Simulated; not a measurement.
H4GeSi, SMILES `[SiH3][GeH]` (excited triplet) (charge 0, multiplicity 3). This triplet is an excited state, 0.69 eV above the relaxed singlet at the level composite: frozen-core CCSD(T) with HF/cc-pVQZ and the correlation energy extrapolated as X^-3 from cc-pVTZ and cc-pVQZ, plus CCSDT(Q) minus CCSD(T) in cc-pVDZ // PBE0-D3(BJ)/def2-TZVP.

Cartesian coordinates (Å):
```xyz
6

Si    -0.7033     0.0173     0.1028
Ge     1.5103    -0.7075    -0.3107
H     -0.8365     0.6070     1.4622
H     -1.5644    -1.1865     0.0008
H     -1.1342     1.0239    -0.9046
H      2.7280     0.2458    -0.3505
```
Charge 0, spin multiplicity 3.

Problem. Give the natural occupations of the active orbitals, the CASSCF energy and the corrected energy for frozen-core fic-MRCISD+Q@CASSCF(12e,12o)/cc-pVTZ // PBE0-D3(BJ)/def2-TZVP run with an electronic-structure code.

Solution. 
The natural occupations is 1.99, 1.98, 1.98, 1.98, 1.97, 1.00, 1.00, 0.03, 0.03, 0.02, 0.02, 0.02 and the CASSCF energy is -2366.6984 Ha. The corrected energy comes out as -2366.9568 Ha and the weight of the reference is 0.913.
